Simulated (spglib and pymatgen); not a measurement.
The cell below is in an arbitrary setting: basis, origin, orientation and order of atoms are not standard.

```yaml
crystal:
  lattice:
    - [-15.62608, 1.87061, -6.99881]
    - [2.26321, 5.26455, 7.91897]
    - [1.59480, 1.35216, -3.19928]
  atoms:
    - { symbol: Cl, position: [0.25720, 0.13611, 0.04625] }
    - { symbol: Cl, position: [0.86343, 0.98865, 0.89879] }
    - { symbol: Cl, position: [0.46574, 0.39296, 0.80310] }
    - { symbol: Cl, position: [0.06069, 0.14341, 0.55355] }
    - { symbol: Cl, position: [0.45838, 0.73910, 0.64924] }
    - { symbol: Cl, position: [0.66692, 0.99595, 0.40609] }
    - { symbol: Cl, position: [0.96574, 0.74646, 0.65660] }
    - { symbol: Cl, position: [0.95838, 0.38560, 0.79574] }
    - { symbol: Cl, position: [0.36343, 0.94615, 0.35629] }
    - { symbol: Cl, position: [0.75720, 0.58623, 0.99637] }
    - { symbol: Cl, position: [0.56069, 0.18591, 0.09605] }
    - { symbol: Cl, position: [0.16692, 0.54583, 0.45597] }
    - { symbol: Mn, position: [0.90806, 0.84888, 0.25902] }
    - { symbol: Mn, position: [0.40806, 0.17518, 0.08532] }
    - { symbol: Mn, position: [0.51606, 0.95688, 0.36702] }
    - { symbol: Mn, position: [0.01606, 0.28318, 0.19332] }
    - { symbol: Tl, position: [0.78564, 0.33262, 0.24276] }
    - { symbol: Tl, position: [0.13848, 0.79944, 0.20958] }
    - { symbol: Tl, position: [0.63848, 0.68546, 0.59560] }
    - { symbol: Tl, position: [0.28564, 0.44660, 0.85674] }
```

Determine the space group and list the independent atoms.

Orthorhombic, point group mmm, Pearson symbol oP20; the primitive cell holds 20 atoms. Sites, in one of the equivalent choices of origin:

Space group Pnma (No. 62); a = 8.997 Å, b = 3.822 Å, c = 14.687 Å, α = β = γ = 90.00°

```tsv
atom	site	symmetry	x	y	z
Mn	4c	.m.	0.1632	0.2500	0.9460
Tl	4c	.m.	0.4430	0.2500	0.1764
Cl	4c	.m.	0.2251	0.7500	0.2951
Cl	4c	.m.	0.1767	0.2500	0.5037
Cl	4c	.m.	0.0212	0.2500	0.0986
```

Structure: Materials Project mp-570300, relaxed with DFT. (spglib and pymatgen; tolerance 0.01 Å.)
